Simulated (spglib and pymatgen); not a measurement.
## CaInCu$_{4}$: a form to analyse

An unreduced description of a crystal follows.

```
CaInCu4
1.0
   -1.35135    -4.01018    -2.81432
    2.49373    -5.39634     6.49192
   -2.73223     1.26846     4.09317
Ca Cu In
2 8 2
Direct
  0.59559   0.66305   0.82958
  0.09559   0.16305   0.82958
  0.53201   0.35091   0.70242
  0.53201   0.35091   0.20530
  0.53489   0.85091   0.20530
  0.78345   0.09947   0.20530
  0.28345   0.59947   0.20530
  0.03201   0.85091   0.20530
  0.03489   0.35091   0.20530
  0.03201   0.85091   0.70242
  0.47059   0.03805   0.57958
  0.97059   0.53805   0.57958
```

**Question.** Find the space group, the conventional cell and the occupied Wyckoff positions.

**Answer.** Cubic, point group -43m, Pearson symbol cF24; the primitive cell holds 6 atoms. Sites, in one of the equivalent choices of origin:

Space group F-43m (No. 216); a = 7.187 Å, b = 7.187 Å, c = 7.187 Å, α = 90.00°, β = 90.00°, γ = 90.00°

| atom | site | symmetry | x | y | z |
|---|---|---|---|---|---|
| Ca | 4c | -43m | 0.2500 | 0.2500 | 0.2500 |
| In | 4a | -43m | 0.0000 | 0.0000 | 0.0000 |
| Cu | 16e | .3m | 0.6257 | 0.6257 | 0.6257 |

Structure: Materials Project mp-570769, relaxed with DFT. By spglib and pymatgen, symprec 0.01 Å.
